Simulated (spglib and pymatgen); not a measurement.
Ba$_{2}$GdReO$_{6}$ structure problem

This cell was written in a non-standard basis with a shifted origin.

```yaml
crystal:
  lattice:
    - [4.25882, -4.25882, 0.00000]
    - [8.51763, 8.51763, 8.51763]
    - [0.00000, 4.25882, 4.25882]
  atoms:
    - { symbol: Ba, position: [0.78361, 0.15877, 0.34637] }
    - { symbol: Ba, position: [0.78361, 0.65877, 0.34637] }
    - { symbol: Gd, position: [0.78361, 0.40877, 0.34637] }
    - { symbol: O, position: [0.24951, 0.67582, 0.81227] }
    - { symbol: O, position: [0.31771, 0.14172, 0.41457] }
    - { symbol: O, position: [0.31771, 0.14172, 0.88047] }
    - { symbol: O, position: [0.78361, 0.14172, 0.88047] }
    - { symbol: O, position: [0.24951, 0.67582, 0.27817] }
    - { symbol: O, position: [0.78361, 0.67582, 0.81227] }
    - { symbol: Re, position: [0.78361, 0.90877, 0.34637] }
```

What is the symmetry of this crystal? Give space group, standard cell and sites.

Cubic, point group m-3m, Pearson symbol cF40; the primitive cell holds 10 atoms. Sites, in one of the equivalent choices of origin:

Space group Fm-3m (No. 225); a = b = c = 8.5176 Å, α = β = γ = 90.00°

```
atom  site  symmetry       x       y       z
----  ----  --------  ------  ------  ------
Ba      8c      -43m  0.2500  0.2500  0.2500
Gd      4b      m-3m  0.5000  0.5000  0.5000
Re      4a      m-3m  0.0000  0.0000  0.0000
O      24e      4m.m  0.0000  0.0000  0.2329
```

Coordinates from mp-1207285 of the Materials Project (computed, not measured). Worked out with spglib and pymatgen to 0.01 Å.
